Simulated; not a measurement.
PBE against PBE0 for [Zr(OH)4]+, multiplicity 2. Each level is taken at its own relaxed geometries (where no basis is named, def2-TZVP with def2 ECPs; DFT functionals carry a dispersion term only where D3 is named).

The structure compared is the lowest at PBE0 among those that both levels reach and that pass the checks made (modes over 15 cm⁻¹, clear bonding, no singlet with degenerate open orbitals and, where defined, T1 under 0.022 for singlets or 0.03 for open shells and <S²> within 0.1 of the pure value). Its geometry at PBE0:

```xyz
9

Zr     0.2148     0.2593    -0.0328
O      1.8560     0.2702     0.8760
H      2.7104     0.4231     1.2844
O     -0.2148     1.7235    -1.1242
H     -0.2898     2.5217    -1.6508
O     -1.2867    -0.5574     1.0747
H     -2.2417    -0.6808     0.9706
O     -0.4149    -1.5119    -0.8167
H     -0.3334    -2.4479    -0.5812
```
Charge +1, spin multiplicity 2.

At PBE another end (tetrahedral; that end against this one: O–Zr 1.95 against 1.89/2.05 Å; sorted bond angles differing by up to 39°, perhaps another electronic state; D2d) lies 0.5 kcal/mol lower; it is left out because the other level gives no like end that passes the checks.

```tsv
quantity	PBE	PBE0	PBE − PBE0
mean O–H bond (Å)	0.975	0.964	+0.011
shortest O–Zr bond (Å)	1.893	1.876	+0.017
longest O–Zr bond (Å)	2.049	2.037	+0.012
highest mode (cm⁻¹)	3768	3918	-150
harmonic zero-point energy (kcal/mol)	30.42	31.95	-1.53
```

From some starts the two end differently, for example:
- reference geometry (rough parent molecule geometry): PBE gives same bonds, tetrahedral (D2d minimum); PBE0 gives same bonds, four-coordinate with largest angles of 118° and 118° (C2 minimum, 0.0 kcal/mol above the structure compared).

The ab initio and DFT runs are unrestricted. Only some starts were tried; other isomers or loose complexes may lie lower. Modes are matched by rank, not by symmetry. 

PBE0 is itself an approximate functional, so these are differences between two approximations. Differences are taken before rounding.
Like structures have the same bonds, angles within 12° and torsions within 30°; open shells and d-metal species must also agree within 0.045 Å and 12 % in the top mode, and such a diatomic may not be both longer by over 0.015 Å and stiffer by over 3 % at one level, to screen out the grossest mismatches of electronic state.
Spin–orbit coupling is left out, which matters for heavy atoms. The multiplicity was held at 2; other spin states were not compared, and one may lie lower.
Bonds are judged by distance (1.2 times the sum of covalent radii, 1.32 for bridging hydrogen, 1.5 where pieces are held stiffly; atoms across a flat four-ring of two O, N, S or halogen bridges, and doubly bridged s-block atoms, are not joined).
